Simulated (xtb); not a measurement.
C3H7BO2, SMILES CB(C(=O)O)C. All values are semi-empirical tight-binding results from xtb (GFN2-xTB unless named), good for trends rather than for accurate numbers. Coordinates come from a GFN2-xTB optimisation. One conformer was computed; it need not be the lowest.

Optimised geometry:

Bonds (Å): C1–B2 1.568, C1–H7 1.087, C1–H8 1.089, C1–H9 1.090, B2–C3 1.568, B2–C4 1.593, C3–H10 1.089, C3–H11 1.087, C3–H12 1.090, C4–O5 1.211, C4–O6 1.351, O6–H13 0.973. Bond angles (°): B2–C1–H7 114.2, B2–C1–H8 111.5, B2–C1–H9 109.4, H7–C1–H8 108.2, H7–C1–H9 107.8, H8–C1–H9 105.4, C1–B2–C3 124.4, C1–B2–C4 117.8, C3–B2–C4 117.8, B2–C3–H10 111.0, B2–C3–H11 114.2, B2–C3–H12 109.8, H10–C3–H11 108.3, H10–C3–H12 105.5, H11–C3–H12 107.7, B2–C4–O5 125.6, B2–C4–O6 114.0, O5–C4–O6 120.4, C4–O6–H13 109.8.
Charge 0, spin multiplicity 1.

| Quantity | Result |
|---|---|
| orbital gap | 3.72 eV |
| dipole moment | 2.06 D |
| zero-point energy | 61.9 kcal/mol |
| G − E(el) at 298.15 K (modified RRHO) | 41.1 kcal/mol |
| static polarisability (D4 model) | 56.7 bohr³ |
| solvation energy, GFN2-xTB/ALPB(water) | -7.3 kcal/mol |
| solvation energy, GFN2-xTB/ALPB(toluene) | -6.4 kcal/mol |

Computed IR lines (harmonic; lines under 4 % of the strongest left out, lines within 3 cm⁻¹ merged):
ν (cm⁻¹): 500 (w), 571 (w), 685 (w), 713 (s), 877 (s), 1073 (vs), 1136 (m), 1156 (s), 1230 (w), 1366 (m), 1734 (vs), 2999 (w), 3022 (w), 3046 (m), 3398 (w) (against the strongest line: vs over 80 %, s over 45 %, m over 15 %, w over 4 %, vw less)

Problem. Give the atomic charges and the Wiberg bond orders between heavy atoms. (An estimate is asked for; the answer gives what the named calculation found.)

Solution. charges (e) C1 -0.19, B2 0.25, C3 -0.19, C4 0.28, O5 -0.42, O6 -0.39, H7 0.05, H8 0.06, H9 0.07, H10 0.06, H11 0.05, H12 0.07, H13 0.32. Bond orders C1–B2 1.06, B2–C3 1.06, B2–C4 0.92, C4–O5 1.77, C4–O6 1.12.
